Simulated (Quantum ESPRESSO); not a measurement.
Cs₂YInCl₆, space group Fm-3m (No. 225):

```
CELL_PARAMETERS angstrom
      0.00000     5.72247     5.72247
      5.72247     0.00000     5.72247
      5.72247     5.72247     0.00000
ATOMIC_POSITIONS crystal
  Cs 0.75000 0.75000 0.75000
  Cs 0.25000 0.25000 0.25000
  Y  0.00000 0.00000 0.00000
  In 0.50000 0.50000 0.50000
  Cl 0.76872 0.23128 0.23128
  Cl 0.23128 0.76872 0.76872
  Cl 0.23128 0.76872 0.23128
  Cl 0.76872 0.23128 0.76872
  Cl 0.23128 0.23128 0.76872
  Cl 0.76872 0.76872 0.23128
```
The cell comes from the Materials Project (a computed structure). It is Cs2YInCl6 in Fm-3m; whether this form has been observed was not checked. Stability against distortions was not tested. The run has no spin polarisation.

```csv
site,Wyckoff letter,site symmetry
Cs,c,-43m
Y,a,m-3m
In,b,m-3m
Cl,e,4mm
```

Cores are frozen. Against all-electron runs on small test molecules, this scheme's |Vzz| missed by −3 to −9 % on Cl.

Task: Where does symmetry force the field gradient to vanish or to be axial, and what does PBE PAW (JTH datasets; density from pw.x of a modified build of Quantum ESPRESSO, gradients reconstructed from it by a script) give?

Result: 
```csv
site,by symmetry,Vzz (a.u.),η_Q
Cs,vanishes (cubic site),0,–
Y,vanishes (cubic site),0,–
In,vanishes (cubic site),0,–
Cl,"axial, η = 0 (an axis of order 3 or more)",0.473,0.00
```
